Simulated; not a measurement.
Worked example: self-consistent single point of K2CrCuI6 (Fm-3m, 10 atoms in the cell) in the unnamed code

Method of the run: PBE (plane waves, PAW; the unnamed code).

The input file:

Input for the unnamed code:
```yaml
# K2CrCuI6
crystal:
  lattice:
    - [0.000000, 5.426335, 5.426335]
    - [5.426335, 0.000000, 5.426335]
    - [5.426335, 5.426335, 0.000000]
  atoms:
    - { symbol: K, position_ang: [2.713167, 2.713167, 2.713167] }
    - { symbol: K, position_ang: [8.139502, 8.139502, 8.139502] }
    - { symbol: Cu, position_ang: [5.426335, 5.426335, 5.426335] }
    - { symbol: Cr, position_ang: [0.000000, 0.000000, 0.000000], spin: 3.0 }
    - { symbol: I, position_ang: [2.722935, 5.426335, 5.426335] }
    - { symbol: I, position_ang: [8.129735, 5.426335, 5.426335] }
    - { symbol: I, position_ang: [5.426335, 2.722935, 5.426335] }
    - { symbol: I, position_ang: [5.426335, 8.129735, 5.426335] }
    - { symbol: I, position_ang: [5.426335, 5.426335, 2.722935] }
    - { symbol: I, position_ang: [5.426335, 5.426335, 8.129735] }
kpoints:
  mp_grid: { grid: [3, 3, 3] }
hamiltonian:
  xc: pbe
  pseudopotentials: { kind: paw }
magnetization:
  spin_polarized: true
scf:
  occupations: { method: gaussian, width: 0.05 }
output:
  forces: true
  eigenvalues: true
  stress: true
```

Log, with long lists cut:

```
WARN the atoms were moved onto the symmetric positions of the space group found under crystal.symmetry.tolerance 1.0e-5 (fractional …
WARN basis.ecutwfc = 420 eV, the default
WARN dft: RAYON_NUM_THREADS=1 ignored (pool sized by the plan → 1); use --threads N
Pseudopotentials: kind: paw
Pseudopotential: K, paw, valence charge 9
Pseudopotential: Cu, paw, valence charge 19
Pseudopotential: Cr, paw, valence charge 14
Pseudopotential: I, paw, valence charge 17
Crystal: 10 atoms, lattice volume = 319.558 Å³
Basis set: ecut = 420 eV, 6231 PW (Γ), exchange–correlation on 108×108×108 points (8 copies of the dense FFT grid, shifted against one another)
Bands: 94, of which v1, the nominal top of the filled ones, is band 77 counted from 1 (76 counted from 0)
Symmetry: 48 space group operations
Space group: Fm-3m (ITA 225), of the structure as read, at distance tolerance 6.8e-5 Å
Magnetic group: BNS 225.116 (UNI 1618), of the structure as read, at distance tolerance 6.8e-5 Å
k-points: 4 of 27
Initial density: superposition of atomic densities (chi_scale 0.1, normalization cell, long waves kept (reshape's long-wave potential 0.01 eV rms))
Starting moments: Σ|m| = 3 μB on 1 of 10 sites
Initial wavefunctions: pseudopotential atomic-orbital guess
Eigensolver: davidson
Functional: x = pbe(κ = 0.804, μ = 0.2195149727645171), c = pbe(β = 0.06672455060314922)
SCF iter   1: F=—  HF=-58166.054900 eV  |F-HF|=—  |Δ(HF+E_count)|=         —  Δρ=4.12e-2 (↑4.12e-2 ↓1.95e-2)  dr2=1.41e1  dr2_m=1.21e0  M=3.325 μB ∫|m|=4.151 μB  β_m=0.30  ethr=3.10e-3  ⟨swp⟩=8.1  Hψ=3244  notcnv=0  defer=13
Mixer restart at iter 1: flushing history
all-band conjugate gradients solve this SCF's bands
preconditioner: auto → Kerker (q_TF=auto, 2.413 Å⁻¹)
spin=Collinear: Kerker preconditioning applied to the charge; magnetization (m = ρ↑ − ρ↓) channel mixes plain (no charge-response kernel on spin).
SCF iter   2: F=—  HF=-58164.178577 eV  |F-HF|=—  |Δ(HF+E_count)|=    1.88e0  Δρ=1.93e-2 (↑1.93e-2 ↓1.31e-2)  dr2=5.88e0  dr2_m=2.96e-1  M=3.389 μB ∫|m|=4.025 μB  β_m=0.43  ethr=3.10e-3  ⟨swp⟩=3.5  Hψ=1408  notcnv=0  defer=99
   [... lines left out ...]
SCF iter  12: F=—  HF=-58162.255905 eV  |F-HF|=—  |Δ(HF+E_count)|=   7.87e-6  Δρ=2.57e-5 (↑2.57e-5 ↓2.33e-5)  dr2=5.63e-6  dr2_m=3.82e-8  M=3.001 μB ∫|m|=3.873 μB  β_m=0.65  ethr=1.04e-8  ⟨swp⟩=2.0  Hψ=1336  notcnv=0  defer=96
SCF iter  13: F=—  HF=-58162.255904 eV  |F-HF|=—  |Δ(HF+E_count)|=   6.77e-7  Δρ=2.25e-6 (↑2.20e-6 ↓2.25e-6)  dr2=7.27e-8  dr2_m=9.84e-10  M=3.001 μB ∫|m|=3.873 μB  β_m=0.78  ethr=3.68e-9  ⟨swp⟩=2.0  Hψ=1334  notcnv=0  defer=96
SCF iter  14: F=—  HF=-58162.255904 eV  |F-HF|=—  |Δ(HF+E_count)|=   9.79e-8  Δρ=2.66e-6 (↑2.66e-6 ↓1.23e-6)  dr2=5.49e-8  dr2_m=1.87e-9  M=3.001 μB ∫|m|=3.873 μB  β_m=0.89  ethr=4.75e-11  ⟨swp⟩=2.2  Hψ=1359  notcnv=0  defer=96
SCF iter  15: F=-58162.255904 eV  HF=-58162.255904 eV  |F-HF|=1.06e-8  |Δ(HF+E_count)|=   2.83e-8  Δρ=1.35e-6 (↑1.35e-6 ↓5.54e-7)  dr2=1.40e-8  dr2_m=5.38e-10  M=3.001 μB ∫|m|=3.873 μB  ethr=3.59e-11  ⟨swp⟩=15.9  Hψ=4928  notcnv=0
SCF 1 converged in 15 iterations: F = -58162.255904 eV  dr2 = 1.40e-8
SCF converged after 15 iterations
Magnetization: 3.0008 μB (78.0004 up, 74.9996 down)
Absolute magnetization: 3.8718 μB (∫|ρ↑−ρ↓|, with the PAW one-centre terms)
Spin contamination: 0.1704 ħ² per cell (⟨S²⟩ above its minimum at these occupations)
Per-site moments (μB) at R_I (Å): [(0.004290900419074654, 1.582766916881328), (0.004290900419074722, 1.5827669168813283), (-0.10482641906634009, 1.1151524999999998), (3.007047204634298, 1.1232106875), (-0.02526751529607887, 1.1151525000000002), [...]
Free energy (F): -58162.255904 eV
Harris-Foulkes:  -58162.255904 eV  (|F-HF|=1.06e-8)
Internal energy: -58162.255753 eV  (E = F + TS)
E sigma→0 (E₀):  -58162.255829 eV
Entropy (-TS):   -0.000151 eV (-0.015 meV/atom)
Fermi energy:    6.881700 eV
--- Per-component energies (eV) ---
  E_band       = -3173.491996
  E_kinetic    = 2289.628766
  E_local      = -22138.848874  (includes V_loc(G=0)·N_el)
  E_nonlocal   = -29.988080
  E_hartree    = 10689.255103
  E_xc         = -1267.387377
  E_vxc        = -1394.437775  (∫ρ·V_xc dr)
  E_paw        = -33336.576868  (= ΣΔE_a)
  E_vpaw       = -3278.350730  (= ΣTr[D̂ρ^β])
  E_aug_tail   = 0.000520  (compensation charges beyond the density's cutoff)
  E_ewald      = -14368.338943
  E_smearing   = -0.000151  (= −TS)
  E_closure    = 0.000000  (closes the sum)
  Σ components = -58162.255904   (vs F -58162.255904, Δ=0.00e0)
--- Forces (eV/Å), atoms counted from 1 ---
  atom   1  K     -0.00000000    -0.00000000     0.00000000
  atom   2  K     -0.00000000    -0.00000000     0.00000000
  atom   3  Cu    -0.00000000     0.00000000     0.00000000
  atom   4  Cr    -0.00000000     0.00000000    -0.00000000
  atom   5  I     -0.32845463    -0.00000000     0.00000000
  atom   6  I      0.32845463     0.00000000    -0.00000000
  atom   7  I      0.00000000    -0.32845463     0.00000000
  atom   8  I     -0.00000000     0.32845463     0.00000000
  atom   9  I      0.00000000     0.00000000    -0.32845463
  atom  10  I      0.00000000     0.00000000     0.32845463
  max |Σ_I F_I| component: 5.49e-17 eV/Å
--- Stress (GPa, compression-positive) ---
        3.667960      -0.000000       0.000000
        0.000000       3.667960      -0.000000
        0.000000       0.000000       3.667960
  P = ⅓ Tr σ = 3.6680 GPa (36.680 kbar)
  The stress holds the Pulay correction. Without it, at fixed plane waves, as pw.x and ABINIT print it: P = 3.6461 GPa
--- Band table (eV; the first three rows and the last of 8) ---
  k-point 0 ↑: bands = ["-104.6890", "-65.7644", "-62.1028", "-62.1028", "-62.1028", "-37.5547", "-37.5547", "-37.5547", "-37.5434", "-37.5415", "-37.5415", "-37.4950", "-37.4950", "-37.4950", "-37.4937", "-37.4937", "-37.4937", "-37.4926", [...]
  k-point 1 ↑: bands = ["-104.6890", "-65.7644", "-62.1028", "-62.1028", "-62.1028", "-37.5553", "-37.5544", "-37.5544", "-37.5427", "-37.5417", "-37.5417", "-37.4948", "-37.4945", "-37.4945", "-37.4940", "-37.4936", "-37.4936", "-37.4926", [...]
  k-point 2 ↑: bands = ["-104.6890", "-65.7644", "-62.1028", "-62.1028", "-62.1028", "-37.5547", "-37.5546", "-37.5546", "-37.5427", "-37.5420", "-37.5415", "-37.4950", "-37.4941", "-37.4941", "-37.4938", "-37.4933", "-37.4933", "-37.4928", [...]
  k-point 3 ↓: bands = ["-104.8148", "-62.6359", "-62.2250", "-62.2250", "-62.2250", "-37.5568", "-37.5563", "-37.5561", "-37.5552", "-37.5548", "-37.5545", "-37.5043", "-37.5039", "-37.5037", "-37.5033", "-37.5028", "-37.5028", "-37.5027", [...]
```

The run converged in 15 iterations.

The starting cell was generated: these elements placed on a structure prototype, without a prior relaxation; it need not be a known phase or ordering of this composition. Spin-orbit coupling is off. With one magnetic atom in the cell only a parallel order is possible. With a pressure of about 4 GPa the cell is away from its equilibrium volume at this level. The unnamed code's pressure includes its estimate of the finite-basis (Pulay) stress.

Cost on one core of a shared machine: roughly 30 s.
